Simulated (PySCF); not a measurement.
Gas-phase reaction: GeH4 + 4 O ⇌ Ge(OH)4

Computed with PySCF and rigid-rotor harmonic-oscillator thermochemistry at 1 bar. † marks an energy on the PBE0/def2-TZVP geometry and frequencies; other levels use their own. MP2 freezes the core. 6-31G* has spherical d functions here. Open shells (unrestricted): O (multiplicity 3); the rest are closed-shell singlets. Spin-orbit splitting is ignored; it lowers the true energy and changes the entropy of O. B3LYP is the form with VWN-RPA correlation. Ge: all electrons, no relativistic terms. Ge(OH)4: computed as isolated molecules; such fragments, hydroxides, amides, oligomers or adducts are transient or little studied in the gas. MP2 isn't extrapolated to the basis-set limit.

| level | ΔH°(298 K), kJ |
|---|---|
| B3LYP/6-31G* | [?] |
| B3LYP/def2-TZVP† | -1994 |
| M06-2X/def2-TZVP† | [?] |
| MP2/def2-SVP† | -2001 |
| PBE/def2-SVP | [?] |
| PBE0/def2-TZVP | -2016 |

Problem. Fill in the missing entries.

Solution. 
- B3LYP/6-31G*, ΔH°(298 K), kJ: -1896
- M06-2X/def2-TZVP†, ΔH°(298 K), kJ: -2132
- PBE/def2-SVP, ΔH°(298 K), kJ: -2126
